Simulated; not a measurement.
## Input and output of a self-consistent single point for ScMo2 (P1, 3 atoms in the cell) (unnamed code)

Level of theory: PBE (plane waves, PAW; the unnamed code).

The input file:

Input for a build of the unnamed code from before 0.2:
```yaml
# ScMo2
crystal:
  lattice:
    - [-1.791706, 1.791706, 4.385275]
    - [1.791706, -1.791706, 4.385275]
    - [1.791706, 1.791706, -4.385275]
  atoms:
    - { symbol: Sc, position: [0.017056, -0.001043, 0.019867] }
    - { symbol: Mo, position: [0.313728, 0.333049, -0.020208] }
    - { symbol: Mo, position: [0.669217, 0.667994, 0.000341] }
basis:
  ecutwfc: 420.0
kpoints:
  mp_grid: { grid: [8, 8, 10] }
hamiltonian:
  xc: pbe
  pseudopotentials: { kind: paw }
scf:
  occupations: { method: fermi_dirac, width: 0.136 }
output:
  forces: true
  eigenvalues: true
  stress: true
```

Log, with long lists cut:

```
WARN dft: RAYON_NUM_THREADS=1 ignored (pool sized by the plan → 1); use --threads N
scf.n_bands auto-derived: 25 (N_el = 39.0; filled up to band 20; 24 by the electrons, moments and atoms)
Pseudopotentials: kind: paw
Pseudopotential: Sc, paw, valence charge 11
Pseudopotential: Mo, paw, valence charge 14
Crystal: 3 atoms, lattice volume = 56.311 Å³
Basis set: ecut = 420 eV, 1079 PW (Γ), exchange–correlation on 72×72×72 points (8 copies of the dense FFT grid, shifted against one another)
Bands: 25, of which v1, the nominal top of the filled ones, is band 20 counted from 1 (19 counted from 0)
Symmetry: 1 space group operations
Space group: P1 (ITA 1), of the structure as read, at distance tolerance 3.8e-5 Å
k-points: 324 of 640 (time reversal used)
Initial density: superposition of atomic densities (neutral atoms: chi_scale 0, normalization atom), corrected by the library's trained network
Initial wavefunctions: pseudopotential atomic-orbital guess
Eigensolver: davidson
Functional: x = pbe(κ = 0.804, μ = 0.2195149727645171), c = pbe(β = 0.06672455060314922)
SCF iter   1: F=—  HF=-12046.812997 eV  |F-HF|=—  |Δ(HF+E_count)|=         —  Δρ=5.31e-3  dr2=1.35e-2  ethr=1.77e-3  ⟨swp⟩=4.1  Hψ=28615  notcnv=0
all-band conjugate gradients solve this SCF's bands
preconditioner: auto → Kerker (q_TF=auto, 2.566 Å⁻¹)
SCF iter   2: F=—  HF=-12046.813105 eV  |F-HF|=—  |Δ(HF+E_count)|=   1.09e-4  Δρ=2.69e-3  dr2=3.10e-3  ethr=3.46e-5  ⟨swp⟩=2.0  Hψ=12552  notcnv=0
SCF iter   3: F=—  HF=-12046.812727 eV  |F-HF|=—  |Δ(HF+E_count)|=   3.78e-4  Δρ=4.30e-4  dr2=7.57e-5  ethr=7.94e-6  ⟨swp⟩=2.0  Hψ=10340  notcnv=0
SCF iter   4: F=—  HF=-12046.812728 eV  |F-HF|=—  |Δ(HF+E_count)|=   3.99e-7  Δρ=8.05e-5  dr2=3.15e-6  ethr=1.94e-7  ⟨swp⟩=2.6  Hψ=13565  notcnv=0
SCF iter   5: F=—  HF=-12046.812727 eV  |F-HF|=—  |Δ(HF+E_count)|=   2.83e-7  Δρ=2.01e-5  dr2=2.32e-7  ethr=8.09e-9  ⟨swp⟩=2.2  Hψ=11390  notcnv=0
SCF iter   6: F=-12046.812727 eV  HF=-12046.812727 eV  |F-HF|=1.84e-9  |Δ(HF+E_count)|=   1.49e-8  Δρ=4.39e-6  dr2=5.99e-9  ethr=2.56e-10  ⟨swp⟩=4.1  Hψ=25062  notcnv=0
SCF 1 converged in 6 iterations: F = -12046.812727 eV  dr2 = 5.99e-9
SCF converged after 6 iterations
Free energy (F): -12046.812727 eV
Harris-Foulkes:  -12046.812727 eV  (|F-HF|=1.84e-9)
Internal energy: -12046.573357 eV  (E = F + TS)
E sigma→0 (E₀):  -12046.693042 eV
Entropy (-TS):   -0.239370 eV (-79.790 meV/atom)
Fermi energy:    15.278893 eV
--- Per-component energies (eV) ---
  E_band       = -351.481985
  E_kinetic    = 1138.085154
  E_local      = -2620.115390  (includes V_loc(G=0)·N_el)
  E_nonlocal   = 370.084688
  E_hartree    = 873.971524
  E_xc         = -468.605849
  E_vxc        = -583.508716  (∫ρ·V_xc dr)
  E_paw        = -7358.108357  (= ΣΔE_a)
  E_vpaw       = -403.971030  (= ΣTr[D̂ρ^β])
  E_aug_tail   = 0.000101  (compensation charges beyond the density's cutoff)
  E_ewald      = -3981.885228
  E_smearing   = -0.239370  (= −TS)
  E_closure    = 0.000000  (closes the sum)
  Σ components = -12046.812727   (vs F -12046.812727, Δ=0.00e0)
--- Forces (eV/Å), atoms counted from 1 ---
  atom   1  Sc    -0.03017685    -0.64594110     0.27257519
  atom   2  Mo     0.01356264     0.49593291    -1.11555938
  atom   3  Mo     0.01661339     0.14999616     0.84299492
  max |Σ_I F_I| component: 1.20e-5 eV/Å
--- Stress (GPa, compression-positive) ---
      -12.805788       0.017128       0.020141
        0.017128     -13.212606      -1.382571
        0.020141      -1.382570      -2.510608
  P = ⅓ Tr σ = -9.5097 GPa (-95.097 kbar)
  The stress holds the Pulay correction. Without it, at fixed plane waves, as pw.x and ABINIT print it: P = -9.5430 GPa
--- Band table (eV; the first three rows and the last of 324) ---
  k-point 0: bands = ["-45.3745", "-45.2469", "-33.3576", "-19.5639", "-19.5164", "-19.4991", "-19.2397", "-19.2296", "-19.1422", "-12.0474", "-11.9809", "-11.9791", "9.3655", "12.6423", "13.4239", "13.8766", "14.0788", "14.1397", "15.3029", [...]
  k-point 1: bands = ["-45.3691", "-45.2511", "-33.3567", "-19.5713", "-19.5210", "-19.4959", "-19.2542", "-19.2339", "-19.1341", "-12.0452", "-11.9906", "-11.9872", "9.6714", "12.7510", "13.4700", "13.7055", "13.8326", "14.2179", "15.1669", [...]
  k-point 2: bands = ["-45.3548", "-45.2619", "-33.3540", "-19.5915", "-19.5478", "-19.4604", "-19.3093", "-19.2355", "-19.1182", "-12.0412", "-12.0129", "-12.0071", "10.4813", "13.0552", "13.2313", "13.5019", "13.6358", "14.4380", "14.6039", [...]
  k-point 323: bands = ["-45.3510", "-45.2707", "-33.3598", "-19.5464", "-19.5447", "-19.3816", "-19.3065", "-19.2002", "-19.1996", "-12.0676", "-11.9766", "-11.9753", "11.3341", "11.7940", "11.8372", "12.3059", "14.3951", "14.4936", "14.7611", [...]
```

The run converged in 6 iterations.

The starting cell was generated: these elements placed on a structure prototype, without a prior relaxation; it need not be a known phase or ordering of this composition. Its atoms were displaced at random. Spin polarisation is off. With a pressure of about -10 GPa the cell is away from its equilibrium volume at this level. Forces in this geometry exceed 1 eV/Å. The unnamed code's pressure includes its estimate of the finite-basis (Pulay) stress.

Cost on one core of a shared machine: roughly 40 s.
